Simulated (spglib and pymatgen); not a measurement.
```yaml
crystal:
  lattice:
    - [7.14318, -2.30110, 0.00000]
    - [7.14318, 2.30110, 0.00000]
    - [-6.90902, 0.00000, 8.64234]
  atoms:
    - { symbol: Ce, position: [0.93338, 0.93338, 0.77515] }
    - { symbol: Ce, position: [0.06662, 0.06662, 0.22485] }
    - { symbol: Ce, position: [0.66731, 0.66731, 0.78150] }
    - { symbol: Ce, position: [0.33269, 0.33269, 0.21850] }
    - { symbol: Co, position: [0.23122, 0.23122, 0.64942] }
    - { symbol: Co, position: [0.76878, 0.76878, 0.35058] }
    - { symbol: Sn, position: [0.62382, 0.62382, 0.04926] }
    - { symbol: Sn, position: [0.37618, 0.37618, 0.95074] }
    - { symbol: Sn, position: [0.00000, 0.00000, 0.50000] }
    - { symbol: Sn, position: [0.65098, 0.65098, 0.47608] }
    - { symbol: Sn, position: [0.34902, 0.34902, 0.52392] }
```

Question: Compute the reciprocal basis b1, b2, b3 (a_i·b_j = 2π δ_ij).

Answer: rows in 1/Å:
```
 0.4398  -1.3653   0.3516
 0.4398   1.3653   0.3516
 0.0000   0.0000   0.7270
```

Zone volume 0.8731 Å⁻³.

Question: How many irreducible k-points remain of a Γ-centred 6×6×4 mesh, with time reversal?

Answer: 47 of 144.

Coordinates from mp-542752 of the Materials Project (computed, not measured). Worked out with spglib and pymatgen to 0.01 Å.
